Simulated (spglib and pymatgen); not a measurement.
Space group P-3m1 (No. 164); a = b = 6.0497 Å, c = 8.2339 Å, α = β = 90.00°, γ = 120.00°

```
atom  site  symmetry       x       y       z
----  ----  --------  ------  ------  ------
Cs      1a      -3m.  0.0000  0.0000  0.0000
Er      1b      -3m.  0.0000  0.0000  0.5000
Mo      2d       3m.  0.3333  0.6667  0.2649
O       6i       .m.  0.1696  0.3392  0.3352
O       2d       3m.  0.3333  0.6667  0.0518
```

In the conventional cell, repeated periodically, the Er atom at (0.0000, 0.0000, 0.5000) of the first cell is removed; no atom relaxes.

Question: What space group results, and how do the sites split?

Answer: Trigonal, point group -3m (order 12, from 12), Pearson symbol hP11. (No energy is implied.) Sites in one of the equivalent settings:

Space group P-3m1 (No. 164); a = 6.050 Å, b = 6.050 Å, c = 8.234 Å, α = 90.00°, β = 90.00°, γ = 120.00°

```json
[
 {"atom": "Cs", "site": "1a", "symmetry": "-3m.", "x": "0.0000", "y": "0.0000", "z": "0.0000"},
 {"atom": "Mo", "site": "2d", "symmetry": "3m.", "x": "0.3333", "y": "0.6667", "z": "0.2649"},
 {"atom": "O", "site": "6i", "symmetry": ".m.", "x": "0.1696", "y": "0.3392", "z": "0.3352"},
 {"atom": "O", "site": "2d", "symmetry": "3m.", "x": "0.3333", "y": "0.6667", "z": "0.0518"}
]
```

The structure is the DFT-relaxed one (GGA, GGA+U or r2SCAN) of Materials Project entry mp-1213682. Worked out with spglib and pymatgen to 0.01 Å.
